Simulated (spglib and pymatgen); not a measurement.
```
CELL_PARAMETERS angstrom
     -2.68271     2.68271     5.36902
      2.68271    -2.68271     5.36902
      2.68271     2.68271    -5.36902
ATOMIC_POSITIONS crystal
  Cu 0.25000 0.75000 0.50000
  Cu 0.75000 0.25000 0.50000
  Cu 0.50000 0.50000 0.00000
  Sb 0.00000 0.00000 0.00000
  S  0.13021 0.13021 0.52352
  S  0.86979 0.39331 0.00000
  S  0.60669 0.60669 0.47648
  S  0.39331 0.86979 0.00000
```

Problem. Write the same structure as an XYZ file.

Solution. 
```xyz
8
Lattice="-2.6827 2.6827 5.3690 2.6827 -2.6827 5.3690 2.6827 2.6827 -5.3690" Properties=species:S:1:pos:R:3 pbc="T T T"
Cu     2.6827     0.0000     2.6845
Cu     0.0000     2.6827     2.6845
Cu     0.0000     0.0000     5.3690
Sb     0.0000     0.0000     0.0000
S      1.4045     1.4045    -1.4126
S     -1.2783     1.2783     6.7816
S      1.2783     1.2783     3.9564
S      1.2783    -1.2783     6.7816
```

Structure: Materials Project mp-5702, relaxed with DFT. (spglib and pymatgen; tolerance 0.01 Å.)
